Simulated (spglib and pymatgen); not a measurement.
Input:

```
CELL_PARAMETERS angstrom
      7.53465     0.00000     0.00000
      0.00000     4.62465     0.00000
      0.00000     0.00000     7.71138
ATOMIC_POSITIONS crystal
  Eu 0.51566 0.75000 0.68042
  Eu 0.48434 0.25000 0.31958
  Eu 0.98434 0.25000 0.18042
  Eu 0.01566 0.75000 0.81958
  Al 0.65453 0.75000 0.07256
  Al 0.34547 0.25000 0.92744
  Al 0.84547 0.25000 0.57256
  Al 0.15453 0.75000 0.42744
  Au 0.79981 0.75000 0.39130
  Au 0.20019 0.25000 0.60870
  Au 0.70019 0.25000 0.89130
  Au 0.29981 0.75000 0.10870
```

Q: Determine the space group and list the independent atoms.

A: Orthorhombic, point group mmm, Pearson symbol oP12; the primitive cell holds 12 atoms. Sites, in one of the equivalent choices of origin:

Space group Pnma (No. 62); a = 7.535 Å, b = 4.625 Å, c = 7.711 Å, α = 90.00°, β = 90.00°, γ = 90.00°

| atom | site | symmetry | x | y | z |
|---|---|---|---|---|---|
| Eu | 4c | .m. | 0.4843 | 0.2500 | 0.3196 |
| Al | 4c | .m. | 0.1545 | 0.7500 | 0.4274 |
| Au | 4c | .m. | 0.2002 | 0.2500 | 0.6087 |

Coordinates from mp-1103193 of the Materials Project (computed, not measured). Analysis: spglib and pymatgen, 0.01 Å.
